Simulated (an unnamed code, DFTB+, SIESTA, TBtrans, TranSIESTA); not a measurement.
# Transport through 1,4-butanediamine between two Ag chains

A study of how the conductance of 1,4-butanediamine between two Ag chains changes with the level of theory. The current runs along the third cell vector; the first and last atoms are layers of the leads.

Main program and level: SIESTA 5.4.2, TranSIESTA 5.4.2, TBtrans 5.4.2, the unnamed code and DFTB+ 25.1; PBE, numerical atomic orbitals (DZP), PseudoDojo norm-conserving files converted to PSML; other levels are named step by step, in the first sound run; inputs show where later runs differ.

## 1. Set-up

The cell holds 28 atoms: 10 Ag, 2 N, 12 H and 4 C. Its edges and angles: a = 9.000 Å, b = 9.000 Å, c = 34.098 Å, α = 90.0°, β = 90.0°, γ = 90.0°. Regions: left electrode layer, 3 atoms (3 Ag); scattering region, 22 atoms (4 Ag, 2 N, 12 H and 4 C); right electrode layer, 3 atoms (3 Ag). Vacuum lies along a and b. The structure's axis is c.

As a file:

```cif
data_structure
_symmetry_space_group_name_H-M 'P 1'
_symmetry_Int_Tables_number 1
_cell_length_a 9.0000
_cell_length_b 9.0000
_cell_length_c 34.0982
_cell_angle_alpha 90.000
_cell_angle_beta 90.000
_cell_angle_gamma 90.000
_cell_volume 2761.95
loop_
_atom_site_label
_atom_site_type_symbol
_atom_site_fract_x
_atom_site_fract_y
_atom_site_fract_z
_atom_site_occupancy
Ag1 Ag 0.50000 0.50000 0.03901 1
Ag2 Ag 0.50000 0.50000 0.11702 1
Ag3 Ag 0.50000 0.50000 0.19503 1
Ag4 Ag 0.50000 0.50000 0.27304 1
Ag5 Ag 0.50000 0.50000 0.35105 1
N6 N 0.43482 0.50000 0.41018 1
H7 H 0.36675 0.59042 0.41144 1
H8 H 0.36675 0.40958 0.41144 1
H9 H 0.60658 0.59804 0.44221 1
H10 H 0.60658 0.40196 0.44221 1
C11 C 0.53472 0.50000 0.44384 1
C12 C 0.44766 0.50000 0.48231 1
H13 H 0.37540 0.59809 0.48362 1
H14 H 0.37540 0.40192 0.48362 1
H15 H 0.62460 0.40192 0.51638 1
H16 H 0.62460 0.59809 0.51638 1
C17 C 0.55234 0.50000 0.51769 1
C18 C 0.46528 0.50000 0.55616 1
H19 H 0.39342 0.40197 0.55779 1
H20 H 0.39342 0.59804 0.55779 1
H21 H 0.63325 0.40958 0.58856 1
H22 H 0.63325 0.59042 0.58856 1
N23 N 0.56518 0.50000 0.58982 1
Ag24 Ag 0.50000 0.50000 0.64895 1
Ag25 Ag 0.50000 0.50000 0.72696 1
Ag26 Ag 0.50000 0.50000 0.80497 1
Ag27 Ag 0.50000 0.50000 0.88298 1
Ag28 Ag 0.50000 0.50000 0.96099 1
```

## 2. One principal layer of the lead

First the electrode alone: a periodic run of one principal layer, saved for the self-energies. Its Fermi level is the reference for all that follows.

Input file ELEC.fdf:

```
SystemLabel ELEC
NumberOfAtoms 3
NumberOfSpecies 4
%block ChemicalSpeciesLabel
  1 47 Ag
  2 7 N
  3 1 H
  4 6 C
%endblock ChemicalSpeciesLabel
LatticeConstant 1.0 Ang
%block LatticeVectors
  9.000000 0.000000 0.000000
  0.000000 9.000000 0.000000
  0.000000 0.000000 7.980000
%endblock LatticeVectors
AtomicCoordinatesFormat Ang
%block AtomicCoordinatesAndAtomicSpecies
  4.500000 4.500000 1.330000 1
  4.500000 4.500000 3.990000 1
  4.500000 4.500000 6.650000 1
%endblock AtomicCoordinatesAndAtomicSpecies
XC.Functional GGA
XC.Authors PBE
PAO.BasisSize DZP
PAO.EnergyShift 0.01 Ry
PAO.SplitNorm 0.15
Mesh.Cutoff 300 Ry
ElectronicTemperature 300 K
Spin non-polarized
MaxSCFIterations 200
SCF.MustConverge true
SCF.DM.Tolerance 0.0001
SCF.H.Tolerance 0.001 eV
SCF.Mixer.Method Pulay
SCF.Mixer.Weight 0.1
SCF.Mixer.History 10
WriteMullikenPop 1
%block kgrid.MonkhorstPack
  1 0 0 0.0
  0 1 0 0.0
  0 0 38 0.0
%endblock kgrid.MonkhorstPack
Diag.ParallelOverK true
TS.HS.Save true
```

Command:

```sh
$ OMP_NUM_THREADS=1 siesta ELEC.fdf > dzp.lead.out
```

The log of the run:

```text
[set-up: chosen lines alone; mixer, timer, moment and ruler lines and repeats of a warning are left out throughout]
                           *  WELCOME TO SIESTA  *
reinit: Reading from file ELEC.fdf
reinit: System Label: ELEC
Semicore shell(s) with  8 electrons included in the valence for Ag
%block PAO.Basis                 # Define Basis set
# WARNING: This information might be incomplete!
Ag                    5                    # Species label, number of l-shells
 n=4   0   1                         # n, l, Nzeta
   2.481
   1.000
 n=5   0   2                         # n, l, Nzeta
   6.899      5.057
   1.000      1.000
 n=4   1   1                         # n, l, Nzeta
   2.799
   1.000
 n=5   1   1                         # n, l, Nzeta
   6.899
   1.000
 n=4   2   2                         # n, l, Nzeta
   4.369      2.859
   1.000      1.000
N                     2                    # Species label, number of l-shells
 n=2   0   2                         # n, l, Nzeta
   3.944      2.617
   1.000      1.000
 n=2   1   2 P   1                   # n, l, Nzeta, Polarization, NzetaPol
   4.781      3.167
   1.000      1.000
H                     1                    # Species label, number of l-shells
 n=1   0   2 P   1                   # n, l, Nzeta, Polarization, NzetaPol
   5.233      3.529
   1.000      1.000
C                     2                    # Species label, number of l-shells
 n=2   0   2                         # n, l, Nzeta
   4.484      3.048
   1.000      1.000
 n=2   1   2 P   1                   # n, l, Nzeta, Polarization, NzetaPol
   5.436      3.692
   1.000      1.000
%endblock PAO.Basis
siesta: System type = chain
initatomlists: Number of atoms, orbitals, and projectors:      3    57    54
redata: Spin configuration                          = none
redata: Mesh Cutoff                                 =   300.0000 Ry
redata: Max. number of SCF Iter                     =      200
Total number of electrons:    57.000000
siesta: k-grid: Number of k-points = 20
Attempting to read DM from file... Failed...
InitMesh: MESH = 96 x 96 x 90 = 829440
InitMesh: Mesh cutoff (required, used) =   300.000   314.456 Ry
[...]
iscf     Eharris(eV)        E_KS(eV)     FreeEng(eV)     dDmax    Ef(eV) dHmax(eV)
   scf:    1   -12604.166376   -12630.587308   -12630.607920  1.592532 -2.130431 16.119128
   scf:    2   -12648.560382   -12640.744767   -12640.755525  0.779220 -3.217904  8.813787
   scf:    3   -12646.080215   -12643.832793   -12643.835399  0.339302 -3.734324  3.520562
   scf:    4   -12644.608542   -12644.356165   -12644.358676  0.166562 -4.059641  0.252267
   scf:    5   -12644.359200   -12644.357810   -12644.360325  0.007022 -4.098247  0.123864
   scf:    6   -12644.358644   -12644.358307   -12644.360826  0.005662 -4.130883  0.020474
   scf:    7   -12644.358333   -12644.358324   -12644.360843  0.001091 -4.134636  0.000817
mix: Pulay -- inversion failed, > SVD [rank/size] 4 / 6
   scf:    8   -12644.358324   -12644.358324   -12644.360843  0.000018 -4.134666  0.000463
SCF Convergence by DM+H criterion
max |DM_out - DM_in|         :     0.0000178929
max |H_out - H_in|      (eV) :     0.0004628690
SCF cycle converged after 8 iterations
[...]
siesta: E_KS(eV) =           -12644.3583
[...]
Max    0.000000    constrained
[...]
siesta: Final energy (eV):
siesta:  Band Struct. =   -1810.823449
siesta:       Kinetic =    4360.586715
siesta:       Hartree =    9395.988394
siesta:         Edftu =       0.000000
siesta:       Eso     =       0.000000
siesta:    Ext. field =       0.000000
siesta:         Exch. =   -1791.401991
siesta:         Corr. =    -100.484602
siesta:     Bulk bias =       0.000000
siesta:   Exch.-corr. =   -1891.886593
siesta:  Ion-electron =  -23379.978572
siesta:       Ion-ion =   -1129.068267
siesta:       Ekinion =       0.000000
siesta: D3 dispersion =       0.000000
siesta:         Total =  -12644.358324
siesta:         Fermi =      -4.134666
[...]
WARNING: BASIS_ENTHALPY and BASIS_HARRIS_ENTHALPY files are deprecated. They will be removed in future releases.
[...]
Mulliken Atomic Populations:
Atom #   charge [q] valence [e]  Species
     1     0.000000   19.000000  Ag
     2    -0.000000   19.000000  Ag
     3    -0.000000   19.000000  Ag
--------------------
 Total    -0.000000
[...]
InitMesh               1       0.049       0.049     0.20
[...]
Job completed
Job completed
```

Wall time 25 s (1 MPI rank of Intel Xeon Platinum 8488C (Sapphire Rapids), shared host); peak memory 0.29 GiB.

This step gave:

| Quantity | Value |
| --- | --- |
| free energy | -12644.3608 eV |
| Fermi energy | -4.135 eV |
| orbitals | 57 |
| largest coupling past the next principal layer | 0 eV |

SIESTA lists orbital radii in bohr. The longest on the lead's atoms, 6.90 bohr, is 3.65 Å, so two such orbitals overlap up to 7.30 Å; the nearest atoms of layers two apart are 10.64 Å apart. The projectors of the pseudopotentials let the Hamiltonian reach a little farther than the overlap.

The open system couples each principal layer to its neighbours alone. The stored Hamiltonian has no element past the next layer.

[end of part 1 of 5]

[Logs are printed without paths, hosts, clocks, repeated set-up lines and the standing remarks that a program may print on its own settings, such as how far it seeks lower states.]

[Hosts, paths, dates, database ids (printed as entryN), source tags and the programs' standing remarks are cut or masked in the printed files.]

[The hand estimate by Mott's formula is printed only where it lies within 25 % of the full integral.]
